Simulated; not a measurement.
Input and output of a relaxation of cell and atoms for Ni (Fm-3m, 1 atom in the cell).

Level of theory: PBE, PAW files (plane waves).

The change in words: atoms on their sites; relax: default → cell and atoms. Reference geometry:
```
Ni
1.0
    0.00000     1.75472     1.75472
    1.75472     0.00000     1.75472
    1.75472     1.75472     0.00000
Ni
1
Direct
  0.00000   0.00000   0.00000
```
Moments meant for the start (each program seeds them in its own way; μB, in the order of the atoms Ni): 1.0.

Reference input (self-consistent single point, DFT, PBE, plane waves, PAW files): basis.ecutwfc = 420 eV; kpoints.mp_grid.grid = 16 16 16; hamiltonian.xc = pbe; hamiltonian.pseudopotentials = {kind: paw} (the program's default PAW files); magnetization.spin_polarized = true; scf.occupations.method = gaussian; scf.occupations.width = 0.1 eV. This run's input differs from it in these lines:

```diff
@@ -19,2 +19,4 @@
   occupations: { method: gaussian, width: 0.1 eV }
+relax:
+  cell: {}
 output:
```

Output, abridged:

```
   [... SCF lines of the steps left out ...]
relax step   1: F+E_penalty+E_count = -5839.72806092 eV  Δ(F+E_penalty+E_count) = +0.000e0 eV  max|allowed force component| = 0.000e0 eV/Å  Δτ_max = 0.0000 Å  P = +1.400 GPa  Ω = 10.806 Å³  (14 SCF iters, dr2 threshold 1.00e-7 eV, accepted)
relax step   2: F+E_penalty+E_count = -5839.72827586 eV  Δ(F+E_penalty+E_count) = -2.149e-4 eV  max|allowed force component| = 0.000e0 eV/Å  Δτ_max = 0.0000 Å  P = +0.716 GPa  Ω = 10.842 Å³  energy of the carried Pulay correction = -2.592e-5 eV  (7 [...]
relax step   3: F+E_penalty+E_count = -5839.72833543 eV  Δ(F+E_penalty+E_count) = -5.957e-5 eV  max|allowed force component| = 0.000e0 eV/Å  Δτ_max = 0.0000 Å  P = +0.010 GPa  Ω = 10.881 Å³  energy of the carried Pulay correction = -5.313e-5 eV  (7 [...]
relax step   4: F+E_penalty+E_count = -5839.72839068 eV  Δ(F+E_penalty+E_count) = -5.525e-5 eV  max|allowed force component| = 0.000e0 eV/Å  Δτ_max = 0.0000 Å  P = +0.002 GPa  Ω = 10.881 Å³  stress off target by 2.13e-3 GPa  SCF on the basis [...]
basis re-selected at this cell: Δ(F+E_penalty+E_count) = -5.525e-5 eV, ΔP = -0.007 GPa vs the last step
the relaxation's final electronic state is not compared with the one that a single-point calculation of its input finds at the relaxed geometry …
Magnetization: 0.6024 μB (9.3012 up, 8.6988 down)
Absolute magnetization: 0.6948 μB (∫|ρ↑−ρ↓|, with the PAW one-centre terms)
Spin contamination: 0.0067 ħ² per cell (⟨S²⟩ above its minimum at these occupations)
Per-site moments (μB) at R_I (Å): [(0.6412120814488123, 1.0260016064910373)]
Free energy (F): -5839.728391 eV
   [... lines left out ...]
Fermi energy:    17.960889 eV
   [... lines left out ...]
to start a new deck from the relaxed geometry:
  cell:  # Å, volume = 10.8807 Å³
    - [-4.776911280839616e-36, 1.7587701659590402, 1.7587701659590402]
    - [1.7587701659590402, 1.433073384251885e-35, 1.7587701659590402]
    - [1.7587701659590402, 1.7587701659590402, 4.776911280839616e-35]
  atoms:
    - { symbol: Ni, position: [0.0, 0.0, 0.0] }
```

The run converged. 

Summary of the result:
* **Free energy E − TS (on the zero of these files)**: -5839.7284 eV
* **Fermi level (on the code's own zero)**: 17.96 eV
* **Pressure**: 0.00 GPa
* **Size of the cell's spin moment**: 0.60 μB
* **Final cell**: a = 2.4873 Å, b = 2.4873 Å, c = 2.4873 Å, α = 60.00°, β = 60.00°, γ = 60.00°
* **Final volume per atom**: 10.88 Å³
* **Relaxation steps**: 4

The starting cell has typed, rounded lattice constants, without a prior relaxation at this level. Its lattice was rescaled by up to half a per cent. With one magnetic atom in the cell only a parallel order is possible. The relaxation keeps the symmetry of its start, so its end need not be a minimum. The program's pressure includes its estimate of the finite-basis (Pulay) stress.

Keys are those of the program.
